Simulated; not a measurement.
The lowest doublet and quartet of FSi (SMILES F[Si]); geometries from B3LYP-D3(BJ)/def2-TZVP, each state relaxed from the structure named, with no frequency check.
Doublet (charge 0, multiplicity 2):
```xyz
2

F      0.000     0.000    -0.985
Si     0.000     0.000     0.634
```
Quartet (charge 0, multiplicity 4):
```xyz
2

F      0.0000     0.0000    -0.9902
Si     0.0000     0.0000     0.6365
```

A positive gap puts the quartet lower; no zero-point energy. U- takes an unrestricted doublet. The quartet is unrestricted in single-reference levels. Active spaces average the two states.

Correlated levels freeze the cores.

Codes used: unnamed code (Gaussian orbitals). Values without a source in brackets are computed.

**Question.** One of these levels gives -245.0 kJ/mol for the gap E(doublet) − E(quartet), adiabatic. Which?
A. SA-CASSCF(3,4)/cc-pV(Q+d)Z
B. U-HF/cc-pV(D+d)Z
C. U-PBE/def2-TZVPP

**Answer.** B, U-HF/cc-pV(D+d)Z. The others give -345.1 (U-PBE/def2-TZVPP), -301.0 (SA-CASSCF(3,4)/cc-pV(Q+d)Z)

The program is a code for electronic structure.
